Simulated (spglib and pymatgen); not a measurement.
## SmSb₂Au: one structure

SmSb2Au: tetragonal, a = 4.4230 Å, b = 4.4230 Å, c = 10.2805 Å, α = 90.00°, β = 90.00°, γ = 90.00°.

Question: Compute d for (-1 2 3) and (3 2 -1) and their interplanar angle.

Answer: d(-1 2 3) = 1.713 Å, d(3 2 -1) = 1.218 Å, angle between normals 87.3°; both lie in the zone [-1 1 -1].

Question: Give the spacings of the planes (101) and (-1 2 0) and the angle between them.

Answer: d(101) = 4.063 Å, d(-1 2 0) = 1.978 Å, angle between normals 114.3°; both lie in the zone [-2 -1 2].

Question: Compute d for (231) and (-1 0 2) and their interplanar angle.

Answer: d(231) = 1.218 Å, d(-1 0 2) = 3.353 Å, angle between normals 109.9°; both lie in the zone [6 -5 3].

The structure is the DFT-relaxed one (GGA, GGA+U or r2SCAN) of Materials Project entry mp-1079703. Analysis: spglib and pymatgen, 0.01 Å.
